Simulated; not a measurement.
Breaking a bond: SH, doublet.

Levels of theory: CASSCF(7,5)/cc-pVDZ.

The active space was taken from AVAS on the full valence shells. The lowest solution found at each distance is kept, so the active orbitals can change their character along the curve. Natural occupation numbers of the active orbitals:

| R / Å | occupations |
|---|---|
| 1.03 | 2.00 2.00 1.99 1.00 0.02 |
| 1.07 | 2.00 2.00 1.99 1.00 0.02 |
| 1.14 | 2.00 1.99 1.99 1.00 0.02 |
| 1.22 | 2.00 2.00 1.98 1.00 0.02 |
| 1.27 | 2.00 2.00 1.98 1.00 0.02 |
| 1.32 | 2.00 2.00 1.98 1.00 0.03 |
| 1.35 | 2.00 2.00 1.98 1.00 0.03 |
| 1.39 | 2.00 2.00 1.97 1.00 0.03 |
| 1.42 | 2.00 2.00 1.97 1.00 0.03 |
| 1.46 | 2.00 2.00 1.96 1.00 0.04 |
| 1.55 | 2.00 2.00 1.95 1.00 0.05 |
| 1.65 | 2.00 2.00 1.94 1.00 0.07 |
| 1.82 | 2.00 2.00 1.89 1.00 0.11 |
| 2.00 | 2.00 2.00 1.83 1.00 0.17 |
| 2.25 | 2.00 2.00 1.69 1.00 0.31 |
| 2.42 | 2.00 2.00 1.58 1.00 0.42 |
| 2.66 | 2.00 2.00 1.42 1.00 0.58 |
| 2.96 | 2.00 2.00 1.27 1.00 0.73 |
| 3.25 | 2.00 2.00 1.17 1.00 0.83 |
| 3.65 | 2.00 2.00 1.09 1.00 0.91 |
| 4.13 | 2.00 2.00 1.04 1.00 0.96 |
| 4.74 | 2.00 2.00 1.02 1.00 0.98 |

The scan ran from 1.03 to 5.33 Å; beyond the distances shown full CI changes its symmetry label.
